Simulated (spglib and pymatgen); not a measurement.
GeTePt structure problem

GeTePt: cubic, a = 6.2943 Å, b = 6.2943 Å, c = 6.2943 Å, α = 90.00°, β = 90.00°, γ = 90.00°.

Task: Compute d for (2 -1 1) and (123) and their interplanar angle.

Result: d(2 -1 1) = 2.570 Å, d(123) = 1.682 Å, angle between normals 70.9°; both lie in the zone [-1 -1 1].

Task: Give the spacings of the planes (-1 2 0) and (3 3 -1) and the angle between them.

Result: d(-1 2 0) = 2.815 Å, d(3 3 -1) = 1.444 Å, angle between normals 72.1°; both lie in the zone [-2 -1 -9].

Task: Compute d for (1 3 -1) and (-2 3 0) and their interplanar angle.

Result: d(1 3 -1) = 1.898 Å, d(-2 3 0) = 1.746 Å, angle between normals 54.2°; both lie in the zone [329].

The structure is the DFT-relaxed one (GGA, GGA+U or r2SCAN) of Materials Project entry mp-1224373. (spglib and pymatgen; tolerance 0.01 Å.)
